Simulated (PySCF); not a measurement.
Gas-phase reaction: 2 GeBr2 + 3 SiH4 = 2 H3SiGeH3 + SiBr4

Energies from PySCF, thermal terms from the rigid-rotor harmonic-oscillator model, ideal gas at 1 bar. † marks an energy on the PBE0/def2-TZVP geometry and frequencies; other levels use their own. MP2 and CCSD(T) freeze the core. 6-31G* has spherical d functions here. All species are closed-shell singlets. Br, Ge: all electrons, no relativistic terms. MP2 isn't extrapolated to the basis-set limit. CCSD(T) isn't extrapolated to the basis-set limit.

MP2/def2-SVP† gives ΔH°(298 K) = -158 kJ.

What do CCSD(T)/def2-SVP†, ωB97X-V/def2-TZVP†, HF/6-31G* give?

CCSD(T)/def2-SVP†: -123 kJ; ωB97X-V/def2-TZVP†: -165 kJ; HF/6-31G*: -76 kJ. For scale, ΔH°(298 K) is -158 kJ at this level, -137 kJ at ωB97M-V/def2-TZVP†, and runs from -210 to 355 kJ over the 19 levels computed.
